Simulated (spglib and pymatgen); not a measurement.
# Pr$_{2}$Ho: a form to analyse

A powder of Pr₂Ho is hexagonal.

Simulated powder pattern, Co Kα, λ = 1.79026 Å (kinematic, ideal powder, no thermal factors, no anomalous dispersion; the 18 strongest lines at most, above 1 %, up to 2θ = 90°):

```json
[
 {"2θ (°)": "2.90", "I/Imax (%)": "2.3"},
 {"2θ (°)": "8.70", "I/Imax (%)": "1.1"},
 {"2θ (°)": "32.73", "I/Imax (%)": "5.9"},
 {"2θ (°)": "33.92", "I/Imax (%)": "49"},
 {"2θ (°)": "35.31", "I/Imax (%)": "35"},
 {"2θ (°)": "37.32", "I/Imax (%)": "100"},
 {"2θ (°)": "42.46", "I/Imax (%)": "27"},
 {"2θ (°)": "48.90", "I/Imax (%)": "3.6"},
 {"2θ (°)": "56.37", "I/Imax (%)": "12"},
 {"2θ (°)": "58.41", "I/Imax (%)": "26"},
 {"2θ (°)": "64.70", "I/Imax (%)": "20"},
 {"2θ (°)": "69.29", "I/Imax (%)": "6.7"},
 {"2θ (°)": "70.13", "I/Imax (%)": "30"},
 {"2θ (°)": "71.39", "I/Imax (%)": "16"},
 {"2θ (°)": "73.87", "I/Imax (%)": "5.7"},
 {"2θ (°)": "74.68", "I/Imax (%)": "4.0"},
 {"2θ (°)": "74.83", "I/Imax (%)": "5.5"},
 {"2θ (°)": "85.55", "I/Imax (%)": "4.0"}
]
```

Index the lines and give the lattice centring and cell parameters.

Centring P, a = 3.6690 Å, b = 3.6690 Å, c = 35.4174 Å, α = 90.00°, β = 90.00°, γ = 120.00°. Lines: 2.90° (0001), 8.70° (0003), 32.73° (1 0 -1 0), 33.92° (1 0 -1 3), 35.31° (0 0 0 12), 37.32° (1 0 -1 6), 42.46° (1 0 -1 9), 48.90° (1 0 -1 12), 56.37° (1 0 -1 15), 58.41° (1 1 -2 0), 64.70° (1 0 -1 18), 69.29° (2 0 -2 3), 70.13° (1 1 -2 12), 71.39° (2 0 -2 6), 73.87° (1 0 -1 21), 74.68° (0 0 0 24), 74.83° (2 0 -2 9), 85.55° (2 0 -2 15). The structure behind the pattern has space group P-6m2 (No. 187); the lines alone need not fix it.

The structure is the DFT-relaxed one (GGA, GGA+U or r2SCAN) of Materials Project entry mp-1219889. Analysis: spglib and pymatgen, 0.01 Å.
